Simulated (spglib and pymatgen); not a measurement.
```
CELL_PARAMETERS angstrom
      0.00000     3.98983     4.39152
      2.35248     0.00000     4.39152
      2.35248     3.98983     0.00000
ATOMIC_POSITIONS crystal
  Al 0.07906 0.42094 0.07906
  Al 0.42094 0.07906 0.42094
  Al 0.17094 0.82906 0.17094
  Al 0.82906 0.17094 0.82906
  Ru 0.75000 0.75000 0.75000
  Ru 0.50000 0.50000 0.50000
```

Compute the reciprocal basis b1, b2, b3 (a_i·b_j = 2π δ_ij).

rows in 1/Å:
```
-1.3354   0.7874   0.7154
 1.3354  -0.7874   0.7154
 1.3354   0.7874  -0.7154
```

Zone volume 3.009 Å⁻³.

How many irreducible k-points remain of a Γ-centred 6×6×6 mesh, with time reversal?

46 of 216.

The structure is the DFT-relaxed one (GGA, GGA+U or r2SCAN) of Materials Project entry mp-10910. By spglib and pymatgen, symprec 0.01 Å.
